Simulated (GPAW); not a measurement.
# Work function of La/Au(110) at several levels, part 2 of 2

Wanted: work functions and dipole of La/Au(110), with the cost of each level.

GPAW 26.7.0; GPAW, PAW setups; slab in vacuum, relaxation (the session's first sound run).

So far, upper work function (eV): step 2 (relaxation) 2.99; step 3 (plane waves, PBE) 2.99.

### Step 4. Self-consistent run

The same geometry under vdW-DF2, to see how far the functional moves the levels against the vacuum (the van der Waals functionals take revPBE setups).

File run.py:

```python
import json
import numpy as np
from ase import Atoms
from gpaw import GPAW, PW

slab = Atoms(
    ['Au', 'Au', 'Au', 'Au', 'Au', 'La'],
    positions=[
        [0.00000, 0.00000, 9.00000],
        [2.04000, 1.44250, 10.44250],
        [0.00000, 0.00000, 11.88500],
        [2.04000, 1.44250, 13.47337],
        [-0.00000, 0.00000, 15.02377],
        [2.04000, 0.00000, 17.20925]],
    cell=[[4.08, 0.0, 0.0], [0.0, 2.885, 0.0], [0.0, 0.0, 26.73802]],
    pbc=[True, True, False])

slab.calc = GPAW(mode=PW(400), xc='vdW-DF2', kpts={'size': (8, 11, 1), 'gamma': True},
                 occupations={'name': 'fermi-dirac', 'width': 0.1}, nbands='160%',
                 convergence={'density': 1e-05}, maxiter=200,
                 poissonsolver={'dipolelayer': 'xy'},
                 symmetry={'tolerance': 1e-3}, txt='slab.txt')
result = {}
energy = slab.get_potential_energy()
fermi = slab.calc.get_fermi_level()
v = slab.calc.get_electrostatic_potential().mean((0, 1)) - fermi
n = slab.calc.get_pseudo_density().mean((0, 1))
L = slab.cell[2, 2]
z = np.arange(len(v)) * L / len(v)
low, high = slab.positions[:, 2].min(), slab.positions[:, 2].max()
below, above = np.interp([low - 6.8, high + 6.8], z, v)
slopes = [np.interp(x, z, np.gradient(v, z)) for x in (low - 6.8, high + 6.8)]
eps = np.array([[slab.calc.get_eigenvalues(k, s) for k in range(len(slab.calc.get_ibz_k_points()))]
                for s in range(slab.calc.get_number_of_spins())]) - fermi
top, bottom = eps[eps < 0].max(), eps[eps > 0].min()
dipole = slab.get_dipole_moment()[2]
print(f'energy {energy:.4f} eV, Fermi level {fermi:.4f} eV, dipole {dipole:.5f} e A')
print(f'potential 6.8 A off the faces, from the Fermi level: lower {below:.4f} eV, upper {above:.4f} eV')
print(f'slope of the potential there: lower {slopes[0]:.5f}, upper {slopes[1]:.5f} eV/A')
print(f'nearest levels on the mesh: {top:.4f} and {bottom:.4f} eV')
print('magnetic moment', round(slab.get_magnetic_moment(), 3))
result.update(energy=energy, fermi=fermi, dipole=dipole, below=below, above=above, slopes=slopes, edges=[top, bottom],
              z=z.tolist(), v=v.tolist(), n=n.tolist(), positions=slab.positions.tolist(),
              forces=slab.get_forces(apply_constraint=False).tolist(), moments=slab.get_magnetic_moments().tolist())
json.dump(result, open('result.json', 'w'))
```

Command:

```console
OMP_NUM_THREADS=1 OPENBLAS_NUM_THREADS=1 python run.py
```

The program printed:

```text
FileNotFoundError: Could not find required PAW dataset file "La.revPBE".
```

Run time: 1.1 s. Hardware: 1 thread of Arm Neoverse V1, shared host; peak memory 0.1 GiB.

The run ended with an error.

The program's message: “FileNotFoundError: Could not find required PAW dataset file "La.revPBE".”

### Step 5. Self-consistent run: xc = "LDA"

The same geometry under LDA, to see how far the functional moves the levels against the vacuum.

Changes to run.py since step 4:

```diff
@@ -17,3 +17,3 @@
 
-slab.calc = GPAW(mode=PW(400), xc='vdW-DF2', kpts={'size': (8, 11, 1), 'gamma': True},
+slab.calc = GPAW(mode=PW(400), xc='LDA', kpts={'size': (8, 11, 1), 'gamma': True},
                  occupations={'name': 'fermi-dirac', 'width': 0.1}, nbands='160%',
```

The program printed:

```text
energy -25.1360 eV, Fermi level 1.0279 eV, dipole 0.14190 e A
potential 6.8 A off the faces, from the Fermi level: lower 5.3964 eV, upper 3.2092 eV
slope of the potential there: lower 0.00001, upper 0.00013 eV/A
nearest levels on the mesh: -0.0006 and 0.0136 eV
magnetic moment 0.0
```

The job ended after 8.2 min (1 thread; peak memory 0.41 GiB).

This step gave:

| Property | Result |
| --- | --- |
| dipole along the normal | 0.1419 e·Å |
| levels nearest the Fermi level on the mesh | -6.46e-4, 0.01358 eV from the Fermi level |
| upper work function | 3.209 eV |
| lower work function | 5.396 eV |

The electrostatic potential energy of an electron (without an applied field's), less the Fermi level, planar mean oscillates, so the rows of the table below give means over windows of 1 Å about each position, cut where the curve ends. Its maxima inside the range that stand out by 2 % of the span (Å: eV): 3.5: 5.40, 9.7: -5.52, 11.1: -5.89, 12.7: -3.83, 14.2: -4.40, 15.9: -1.30. Its minima: 9.0: -12.3, 10.5: -13.1, 11.9: -13.0, 13.5: -12.9, 15.0: -12.9, 17.2: -29.1.

Electrostatic potential energy of an electron (without an applied field's), less the Fermi level, planar mean against z; means over each step:

```
z (Å)  electrostatic potential energy of an electron (without an applied field's), less the Fermi level, planar mean (eV)
    0                                                                                                                4.99
    1                                                                                                                5.40
    2                                                                                                                5.40
    3                                                                                                                5.40
    4                                                                                                                5.40
    5                                                                                                                5.40
    6                                                                                                                5.38
    7                                                                                                                5.20
    8                                                                                                                1.96
    9                                                                                                               -9.63
   10                                                                                                               -8.78
   11                                                                                                               -8.44
   12                                                                                                               -10.2
   13                                                                                                               -7.58
   14                                                                                                               -7.59
   15                                                                                                               -10.3
   16                                                                                                               -3.12
   17                                                                                                               -21.2
   18                                                                                                               -7.68
   19                                                                                                                1.79
   20                                                                                                                2.98
   21                                                                                                                3.18
   22                                                                                                                3.20
   23                                                                                                                3.21
   24                                                                                                                3.21
   25                                                                                                                3.21
   26                                                                                                                3.24
```

The pseudo valence density, planar mean oscillates, so the rows of the table below give means over windows of 1.5 Å about each position, cut where the curve ends. Its maxima inside the range that stand out by 2 % of the span (Å: e/Å³): 9.0: 0.812, 10.5: 0.843, 12.0: 0.811, 13.5: 0.827, 15.0: 0.810, 16.9: 0.508, 17.5: 0.506. Its minima: 9.6: 0.499, 11.1: 0.490, 12.6: 0.421, 14.3: 0.440, 16.0: 0.232, 17.1: 0.452.

Pseudo valence density, planar mean against z; means over each step:

```
z (Å)  pseudo valence density, planar mean (e/Å³)
 3.75                                      1.5e-6
 5.25                                      9.1e-5
 6.75                                     0.00638
 8.25                                       0.312
 9.75                                       0.648
11.25                                       0.649
12.75                                       0.580
14.25                                       0.594
15.75                                       0.420
17.25                                       0.451
18.75                                      0.0743
20.25                                     0.00321
21.75                                      2.0e-4
23.25                                      1.0e-5
```

Force by atom:

```
atom  x (eV/Å)  y (eV/Å)  z (eV/Å)   size
 Au1     0.000     0.000     0.605  0.605
 Au2     0.000     0.000    -0.305  0.305
 Au3     0.000     0.000     0.483  0.483
 Au4     0.000     0.000    -0.097  0.097
 Au5     0.000     0.000    -0.134  0.134
 La6     0.000     0.000    -0.551  0.551
```

The upper face's work function is 3.209 eV, against 2.988 eV in the first plane-wave PBE run at this geometry.

### Step 6. OptPBE vdW

The same geometry under optPBE-vdW, to see how far the functional moves the levels against the vacuum (the van der Waals functionals take revPBE setups).

Changes to run.py since step 5:

```diff
@@ -17,3 +17,3 @@
 
-slab.calc = GPAW(mode=PW(400), xc='LDA', kpts={'size': (8, 11, 1), 'gamma': True},
+slab.calc = GPAW(mode=PW(400), xc='optPBE-vdW', kpts={'size': (8, 11, 1), 'gamma': True},
                  occupations={'name': 'fermi-dirac', 'width': 0.1}, nbands='160%',
```

The program printed:

```text
FileNotFoundError: Could not find required PAW dataset file "La.revPBE".
```

The job ended after 0.83 s (1 thread; peak memory 0.1 GiB).

The run ended with an error.

The program's message: “FileNotFoundError: Could not find required PAW dataset file "La.revPBE".”

### Step 7. Self-consistent run

The same geometry under RPBE, to see how far the functional moves the levels against the vacuum.

Changes to run.py since step 6:

```diff
@@ -17,3 +17,3 @@
 
-slab.calc = GPAW(mode=PW(400), xc='optPBE-vdW', kpts={'size': (8, 11, 1), 'gamma': True},
+slab.calc = GPAW(mode=PW(400), xc='RPBE', kpts={'size': (8, 11, 1), 'gamma': True},
                  occupations={'name': 'fermi-dirac', 'width': 0.1}, nbands='160%',
```

The program printed:

```text
FileNotFoundError: Could not find required PAW dataset file "La.RPBE".
```

Elapsed: 0.83 s, on 1 thread; peak memory 0.1 GiB.

The run ended with an error.

The program's message: “FileNotFoundError: Could not find required PAW dataset file "La.RPBE".”

### Step 8. Self-consistent run

The same geometry under revPBE, to see how far the functional moves the levels against the vacuum.

Changes to run.py since step 7:

```diff
@@ -17,3 +17,3 @@
 
-slab.calc = GPAW(mode=PW(400), xc='RPBE', kpts={'size': (8, 11, 1), 'gamma': True},
+slab.calc = GPAW(mode=PW(400), xc='revPBE', kpts={'size': (8, 11, 1), 'gamma': True},
                  occupations={'name': 'fermi-dirac', 'width': 0.1}, nbands='160%',
```

The program printed:

```text
FileNotFoundError: Could not find required PAW dataset file "La.revPBE".
```

The job ended after 0.83 s (1 thread; peak memory 0.1 GiB).

The run ended with an error.

The program's message: “FileNotFoundError: Could not find required PAW dataset file "La.revPBE".”

### Step 9. Real-space grid: mode = "fd"

A real-space grid is a second complete basis, so it checks the plane-wave result.

Changes to run.py since step 8:

```diff
@@ -3,3 +3,3 @@
 from ase import Atoms
-from gpaw import GPAW, PW
+from gpaw import GPAW
 
@@ -17,3 +17,3 @@
 
-slab.calc = GPAW(mode=PW(400), xc='revPBE', kpts={'size': (8, 11, 1), 'gamma': True},
+slab.calc = GPAW(mode='fd', h=0.18, xc='PBE', kpts={'size': (8, 11, 1), 'gamma': True},
                  occupations={'name': 'fermi-dirac', 'width': 0.1}, nbands='160%',
```

The program printed:

```text
energy -19.3290 eV, Fermi level -3.9867 eV, dipole 0.13028 e A
potential 6.8 A off the faces, from the Fermi level: lower 4.9881 eV, upper 2.9853 eV
slope of the potential there: lower 0.00000, upper 0.00017 eV/A
nearest levels on the mesh: -0.0021 and 0.0090 eV
magnetic moment 0.0
```

Run time: 48 min. Hardware: 1 thread; peak memory 2.1 GiB.

This step gave:

```
dipole along the normal                    : 0.1303 e·Å
levels nearest the Fermi level on the mesh : -0.002054, 0.008978 eV from the Fermi level
upper work function                        : 2.985 eV
lower work function                        : 4.988 eV
```

The electrostatic potential energy of an electron (without an applied field's), less the Fermi level, planar mean oscillates, so the rows of the table below give means over windows of 1.54 Å about each position, cut where the curve ends. Its maxima inside the range that stand out by 2 % of the span (Å: eV): 2.9: 4.99, 9.8: -5.98, 11.2: -6.29, 12.6: -4.21, 14.3: -4.81, 16.0: -1.60. Its minima: 9.0: -12.7, 10.5: -13.5, 11.8: -13.3, 13.5: -13.2, 15.0: -13.3, 17.3: -29.3.

Electrostatic potential energy of an electron (without an applied field's), less the Fermi level, planar mean against z; means over each step:

```
z (Å)  electrostatic potential energy of an electron (without an applied field's), less the Fermi level, planar mean (eV)
 0.77                                                                                                                4.96
 2.31                                                                                                                4.99
 3.85                                                                                                                4.99
 5.39                                                                                                                4.98
 6.93                                                                                                                4.74
 8.47                                                                                                               -4.49
10.01                                                                                                               -9.69
11.55                                                                                                               -9.66
13.09                                                                                                               -8.61
14.63                                                                                                               -8.92
16.17                                                                                                               -6.95
17.71                                                                                                               -14.9
19.25                                                                                                                1.91
20.79                                                                                                                2.92
22.33                                                                                                                2.98
23.87                                                                                                                2.99
25.41                                                                                                                2.99
```

The upper face's work function is 2.985 eV, against 2.988 eV in the first plane-wave PBE run at this geometry.

### Step 10. Atomic orbitals: mode = "lcao"

Atom-centred orbitals end a few angstrom from the surface, which tests how much the density's tail matters.

Changes to run.py since step 9:

```diff
@@ -17,4 +17,4 @@
 
-slab.calc = GPAW(mode='fd', h=0.18, xc='PBE', kpts={'size': (8, 11, 1), 'gamma': True},
-                 occupations={'name': 'fermi-dirac', 'width': 0.1}, nbands='160%',
+slab.calc = GPAW(mode='lcao', basis='dzp', h=0.18, xc='PBE', kpts={'size': (8, 11, 1), 'gamma': True},
+                 occupations={'name': 'fermi-dirac', 'width': 0.1}, nbands='120%',
                  convergence={'density': 1e-05}, maxiter=200,
```

The program printed:

```text
energy -16.5627 eV, Fermi level -3.7079 eV, dipole 0.11088 e A
potential 6.8 A off the faces, from the Fermi level: lower 4.5602 eV, upper 2.8556 eV
slope of the potential there: lower -0.00000, upper -0.00000 eV/A
nearest levels on the mesh: -0.0051 and 0.0032 eV
magnetic moment 0.0
```

The job ended after 8.9 min (1 thread; peak memory 0.51 GiB).

This step gave:

| Property | Result |
| --- | --- |
| dipole along the normal | 0.1109 e·Å |
| levels nearest the Fermi level on the mesh | -0.005129, 0.003200 eV from the Fermi level |
| upper work function | 2.856 eV |
| lower work function | 4.560 eV |

The upper face's work function is 2.856 eV, against 2.988 eV in the first plane-wave PBE run at this geometry.

### Step 11. All levels side by side

Times are for 1 thread of Arm Neoverse V1, shared host. The runs compared:

```
no.   run  upper work function (eV)  lower work function (eV)     time  memory (GiB)
  1    pw                     2.988                     4.990  9.1 min          0.41
  2   LDA                     3.209                     5.396  8.2 min          0.41
  3    fd                     2.985                     4.988   48 min           2.1
  4  lcao                     2.856                     4.560  8.9 min          0.51
```

### Step 12. Side by side

Results and costs are gathered.

This step: comparison of work functions, dipole and cost (GPAW 26.7.0).

Ladder, by row:

```
step  code  work function, upper (eV)  work function, lower (eV)  dipole (e Å)  wall time (s)  peak memory (GiB)  threads
  pw  GPAW                      2.988                       4.99        0.1299          546.5               0.41        1
 LDA  GPAW                      3.209                      5.396        0.1419          494.9               0.41        1
  fd  GPAW                      2.985                      4.988        0.1303           2860               2.12        1
lcao  GPAW                      2.856                       4.56        0.1109          532.7               0.51        1
```

### Step 13. Summary of results

| Quantity | Value |
| --- | --- |
| work function, upper and lower face | 2.988 and 4.990 eV |
| dipole along the normal | 0.130 e Å |

In words: With plane waves and PBE the work function is 2.99 eV on the upper face and 4.99 eV on the lower. The two faces differ by 2.0 eV, the step that the slab's dipole makes (e p/(ε0 A) gives 2.0 eV), so the dipole layer is needed. Over the sound runs of the table the upper face's work function spans 2.856 (lcao) to 3.209 eV (LDA). Atomic orbitals miss the plane-wave value by -0.13 eV, since they describe the tail of the density in the vacuum poorly. The cell of 11.8 Å² holds one La, started on one chosen site; other sites and coverages weren't tried. The in-plane lattice was kept as typed, which isn't the functional's own and leaves some strain; spin-orbit coupling and temperature are left out.

[Logs are printed without paths, hosts, clocks, repeated set-up lines and the standing remarks that a program may print on its own settings, such as how far it seeks lower states.]

[Hosts, paths, dates, database ids (printed as entryN), source tags and the programs' standing remarks are cut or masked in the printed files.]
